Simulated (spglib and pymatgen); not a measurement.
Space group Fd-3m, origin choice 1 (No. 227); a = b = c = 10.310 Å, α = β = γ = 90.00°

```
atom  site  symmetry       x       y       z
----  ----  --------  ------  ------  ------
Tm     16d      .-3m  0.6250  0.6250  0.6250
Sn     16c      .-3m  0.1250  0.1250  0.1250
O       8b      -43m  0.5000  0.5000  0.5000
O      48f      2.mm  0.0000  0.0000  0.2155
```

Q: Describe the stacking of atomic layers parallel to (111) and the surface mesh of an ideal cut.

A: Surface mesh 7.290 Å × 7.290 Å, angle 120.0°, area 46.02 Å². The stacking repeats (up to a lateral shift) every 5.952 Å. Layers (atoms within 0.1 Å grouped), per mesh:

```json
[
 {"layer": "1", "height (Å)": "0.00", "atoms": "O3", "formal charge": "-6", "gap to next (Å)": "0.54"},
 {"layer": "2", "height (Å)": "0.54", "atoms": "Sn3 Tm", "formal charge": "+15", "gap to next (Å)": "0.54"},
 {"layer": "3", "height (Å)": "1.08", "atoms": "O3", "formal charge": "-6", "gap to next (Å)": "1.49"},
 {"layer": "4", "height (Å)": "2.57", "atoms": "O3", "formal charge": "-6", "gap to next (Å)": "0.21"},
 {"layer": "5", "height (Å)": "2.77", "atoms": "O", "formal charge": "-2", "gap to next (Å)": "0.74"},
 {"layer": "6", "height (Å)": "3.51", "atoms": "Sn Tm3", "formal charge": "+13", "gap to next (Å)": "0.74"},
 {"layer": "7", "height (Å)": "4.26", "atoms": "O", "formal charge": "-2", "gap to next (Å)": "0.21"},
 {"layer": "8", "height (Å)": "4.46", "atoms": "O3", "formal charge": "-6", "gap to next (Å)": "1.49"}
]
```

With formal charges Tm +3, Sn +4, O -2: every repeat unit of whole layers carries a dipole, Tasker type III (polar); the ideal cut needs charge compensation.

Coordinates from mp-3334 of the Materials Project (computed, not measured). By spglib and pymatgen, symprec 0.01 Å.
